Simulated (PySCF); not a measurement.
Gas-phase reaction: 3 SiCl₂F₂ → 2 SiCl₃F + SiF₄

Method: PySCF energies (xtb for GFN2) plus ideal-gas RRHO corrections (1 bar). † marks an energy on the PBE0/def2-TZVP geometry and frequencies; other levels use their own. MP2 and CCSD(T) freeze the core. 6-31G* has spherical d functions here. All species are closed-shell singlets. MP2 isn't extrapolated to the basis-set limit; its ΔH°(298 K) is -4.8 kJ in def2-SVP and -7.7 kJ in def2-TZVPP. CCSD(T) isn't extrapolated to the basis-set limit; its ΔH°(298 K) is -2.9 kJ in def2-SVP and -4.0 kJ in def2-TZVPP. The harmonic model lacks anharmonicity and excited electronic states, which grow with temperature; levels with a mode under 35 cm⁻¹ are left out.

```tsv
level	ΔE electronic, kJ	ΔH°(298 K), kJ	ΔS°(298 K), J/K	ΔG°(1400 K), kJ
BLYP/def2-TZVP†	2	2	-22	33
CCSD(T)/def2-SVP†	-3	-3	-22	28
GFN2-xTB	-11	-11	-20	17
HF/6-31G*	3	3	-22	35
HF/def2-TZVP†	-2	-2	-22	29
MP2/def2-SVP†	-5	-5	-22	26
MP2/def2-TZVPP†	-8	-8	-22	23
PBE/def2-TZVP†	0	0	-22	31
PBE0/def2-QZVP†	-2	-2	-22	29
PBE0/def2-TZVP	-2	-2	-22	30
r2SCAN/def2-TZVP†	0	0	-22	31
```
ΔH° is lowest at GFN2-xTB and highest at HF/6-31G*. No reference value is set beside these.
